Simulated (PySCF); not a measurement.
Gas-phase reaction: 3 C2H5F + C6H6 → 3 CH2CHF + 3 C2H4

Method: PySCF energies (xtb for GFN2) plus ideal-gas RRHO corrections (1 bar). † marks an energy on the PBE0/def2-TZVP geometry and frequencies; other levels use their own. MP2 and CCSD(T) freeze the core. All species are closed-shell singlets. B3LYP is the form with VWN-RPA correlation. MP2 isn't extrapolated to the basis-set limit. CCSD(T) isn't extrapolated to the basis-set limit.

```csv
level,"ΔH°(298 K), kJ"
B3LYP/def2-TZVP†,428
CCSD(T)/def2-SVP†,477
GFN2-xTB,(withheld)
HF/def2-TZVP†,419
MP2/def2-SVP†,(withheld)
PBE/def2-SVP,(withheld)
PBE0/def2-TZVP,512
r2SCAN/def2-TZVP†,(withheld)
ωB97M-V/def2-TZVP†,475
```

Task: Complete the blanks.

Result: 
- GFN2-xTB, ΔH°(298 K), kJ: 600
- MP2/def2-SVP†, ΔH°(298 K), kJ: 542
- PBE/def2-SVP, ΔH°(298 K), kJ: 502
- r2SCAN/def2-TZVP†, ΔH°(298 K), kJ: 498
